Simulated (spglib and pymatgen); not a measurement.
Film: Li4MoO5, I4 (No. 79), a = b = 6.4581 Å, c = 4.1996 Å, α = β = γ = 90.00°.

Substrate: TiO2, P4₂/mnm (No. 136), a = b = 4.5998 Å, c = 2.9592 Å, α = β = γ = 90.00°; face (001).

Question: Find a small coincidence cell for low-index faces of Li4MoO5 on TiO2 (001), and its misfit.

Answer: One answer among several that fit: lattice matching after Zur and McGill, cells up to 250 Å², about 3 % in length and 1 % in angle, strain as put on the film; geometry alone, chemistry at the interface ignored.

```tsv
film face	film meshes	substrate meshes	area (Å²)	side 1 (Å)	side 2 (Å)	angle (°)	strain 1 (%)	strain 2 (%)
(001)	1	2	42.3	6.51	6.51	90.0	+0.7	+0.7
(100)	6	8	169.3	13.01	14.55	63.4	+0.7	+2.7
(110)	9	8	169.3	9.20	18.97	76.0	+0.7	-2.4
(101)	8	9	190.4	10.29	18.97	77.5	-1.3	-2.9
```

TiO2: Structure: Materials Project mp-2657, relaxed with DFT.

Coordinates from mp-675020 of the Materials Project (computed, not measured). Analysis: spglib and pymatgen, 0.01 Å.
